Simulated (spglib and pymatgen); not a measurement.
```cif
data_Cs4F4O8S4
_chemical_formula_sum 'Cs4 S4 O8 F4'
_space_group_name_H-M_alt 'Pnma'
_space_group_IT_number 62
_space_group_name_Hall '-P 2ac 2n'
_cell_length_a 8.23595
_cell_length_b 6.78145
_cell_length_c 8.15099
_cell_angle_alpha 90.000
_cell_angle_beta 90.000
_cell_angle_gamma 90.000
loop_
_atom_site_label
_atom_site_type_symbol
_atom_site_symmetry_multiplicity
_atom_site_Wyckoff_symbol
_atom_site_fract_x
_atom_site_fract_y
_atom_site_fract_z
_atom_site_occupancy
Cs1 Cs 4 c 0.35503 0.25000 0.11644 1
S1 S 4 c 0.06596 0.75000 0.13720 1
O1 O 8 d 0.09648 0.56934 0.23446 1
F1 F 4 c 0.24537 0.75000 0.00946 1
```

Problem. Compute the powder pattern for neutron radiation (λ = 1.5401 Å).

Solution. Simulated powder pattern, neutron, λ = 1.5401 Å (kinematic, ideal powder, no thermal factors, coherent scattering alone; the 30 strongest lines at most, above 1 %, up to 2θ = 90°):

| 2θ (°) | I/Imax (%) | hkl |
|---|---|---|
| 20.14 | 25 | (111) |
| 24.19 | 58 | (201) |
| 24.34 | 39 | (102) |
| 25.27 | 100 | (210) |
| 27.71 | 50 | (112) |
| 30.83 | 46 | (202) |
| 34.22 | 22 | (220) |
| 34.37 | 64 | (022) |
| 36.00 | 54 | (221) |
| 37.24 | 25 | (113) |
| 39.70 | 52 | (203) |
| 41.40 | 40 | (031) |
| 45.38 | 30 | (401) |
| 48.99 | 25 | (313) |
| 49.54 | 36 | (402) |
| 51.20 | 44 | (232) |
| 53.86 | 27 | (133) |
| 57.23 | 22 | (224) |
| 58.72 | 37 | (511) |
| 59.30 | 29 | (115) |
| 61.95 | 38 | (431) |
| 65.65 | 69 | (234) |
| 70.64 | 55 | (424) |
| 71.76 | 27 | (531) |
| 73.42 | 30 | (250) |
| 78.70 | 25 | (622) |
| 83.81 | 23 | (136)+(107) |
| 85.13 | 25 | (604) |
| 85.89 | 26 | (060) |
| 88.74 | 24 | (444) |

The structure is the DFT-relaxed one (GGA, GGA+U or r2SCAN) of Materials Project entry mp-6368. Worked out with spglib and pymatgen to 0.01 Å.
